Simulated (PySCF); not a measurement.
Gas-phase reaction: CH3SiH + 2 C2H6 ⇌ Si(CH3)4 + CH4

Energies from PySCF, thermal terms from the rigid-rotor harmonic-oscillator model, ideal gas at 1 bar. † marks an energy on the PBE0/def2-TZVP geometry and frequencies; other levels use their own. MP2 freezes the core. 6-31G* has spherical d functions here. All species are closed-shell singlets. B3LYP is the form with VWN-RPA correlation. CH3SiH: computed as isolated molecules; such fragments, hydroxides, amides, oligomers or adducts are transient or little studied in the gas. MP2 isn't extrapolated to the basis-set limit; its ΔH°(298 K) is -311.8 kJ in def2-SVP and -346.2 kJ in def2-TZVPP. The harmonic model lacks anharmonicity and excited electronic states, which grow with temperature; levels with a mode under 35 cm⁻¹ are left out. Internal rotation in CH3SiH, C2H6, Si(CH3)4 is treated as a harmonic vibration of one conformer, which makes the entropy rough.

ΔH° and ΔS° at 298 K: B3LYP/6-31G* -278 kJ, -171 J/K; MP2/def2-TZVPP† -346 kJ, -174 J/K; PBE/def2-SVP -299 kJ, -174 J/K.

With the heat capacities included, give log10 K (1 bar) at 600, 800, 1400, 1600, 1800 K from B3LYP/6-31G*, MP2/def2-TZVPP†, PBE/def2-SVP.


```tsv
T (K)	B3LYP/6-31G*	MP2/def2-TZVPP†	PBE/def2-SVP
600	15.5	21.3	17.2
800	9.7	14.0	10.9
1400	2.3	4.8	3.0
1600	1.1	3.3	1.7
1800	0.2	2.1	0.7
```
